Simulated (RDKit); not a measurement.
RDKit input (MMFF94):

```python
from rdkit import Chem
from rdkit.Chem import AllChem, rdDetermineBonds

mol = Chem.MolFromXYZFile('mol.xyz')
rdDetermineBonds.DetermineBonds(mol, charge=-1)
print('SMILES', Chem.MolToSmiles(Chem.RemoveHs(mol)))
ff = AllChem.MMFFGetMoleculeForceField(mol, AllChem.MMFFGetMoleculeProperties(mol))
e0 = ff.CalcEnergy()
flag = ff.Minimize(maxIts=5000, forceTol=1e-5)
print(f'energy {e0:.4f} -> {ff.CalcEnergy():.4f} kcal/mol, converged: {flag == 0}')
print(Chem.MolToXYZBlock(mol))
```
mol.xyz:
```
7

Si    -0.00252809     0.20600786     1.26483190
Si     0.00028961    -0.07169697    -1.09448491
H     -1.11366971    -0.83677321     1.45814679
H      1.14538885    -0.79653817     1.45610886
H      0.02391269    -1.43144842    -1.75384508
H     -1.18398486     0.57133264    -1.77157706
H      1.15969169     0.61307477    -1.77369133
```

From the last part of the output:

```
SMILES [SiH2-][SiH3]
energy 24.6830 -> 15.4340 kcal/mol, converged: True
7

Si     0.002401   -0.086941    1.066537
Si    -0.000346   -0.041951   -1.230049
H     -1.193770   -0.795624    1.598637
H      1.224178   -0.752138    1.596595
H      0.023856   -1.419658   -1.789772
H     -1.217585    0.653572   -1.727212
H      1.190366    0.696698   -1.729247
```

The dipole moment of an ion depends on the origin.
